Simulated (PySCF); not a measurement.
Gas-phase reaction: C₄H₁₀ (isobutane) ⇌ 2 C₂H₄ + H₂

Method: PySCF energies plus ideal-gas RRHO corrections (1 bar). The comparison is the NASA 1993 polynomial table, which mixes measured and estimated data. † marks an energy on the PBE0/def2-TZVP geometry and frequencies; other levels use their own. MP2 freezes the core. 6-31G* has spherical d functions here. All species are closed-shell singlets. B3LYP is the form with VWN-RPA correlation. MP2 isn't extrapolated to the basis-set limit.

Levels: a) HF/def2-TZVP†; b) B3LYP/6-31G*; c) PBE0/def2-SVP†; d) LDA/def2-TZVP†; e) MP2/def2-TZVPP†.

Question: Order the levels by the distance of their ΔH°(298 K) from the table for this reaction, closest first.

Answer: b (+6 kJ), e (+19 kJ), a (-32 kJ), c (+52 kJ), d (+82 kJ)

The table gives 240 kJ. The order holds for this reaction alone, and for the 1993 entries, some of which have been revised since.
